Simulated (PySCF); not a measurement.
C2H2, SMILES [C]=C (connectivity only; charge and spin as stated), neutral, multiplicity 1.

Geometry optimised at PBE0-D3(BJ)/def2-TZVPD. The isomer is the one that the SMILES or the coordinates give; other isomers of the formula were not compared.

Calculation: PBE/def2-TZVPD (PySCF).

Symmetry labels are those of the subgroup C2v that the program uses (full group C2v).

Computed valence orbital energies around the gap with their symmetry:
```tsv
orbital	symmetry	energy (eV)
HOMO−6	A1	-270.76
HOMO−5	A1	-269.30
HOMO−4	A1	-19.61
HOMO−3	A1	-13.49
HOMO−2	B2	-11.85
HOMO−1	B1	-7.44
HOMO	A1	-6.96
LUMO	B2	-4.00
LUMO+1	B1	-0.90
LUMO+2	A1	-0.01
LUMO+3	A1	1.31
```
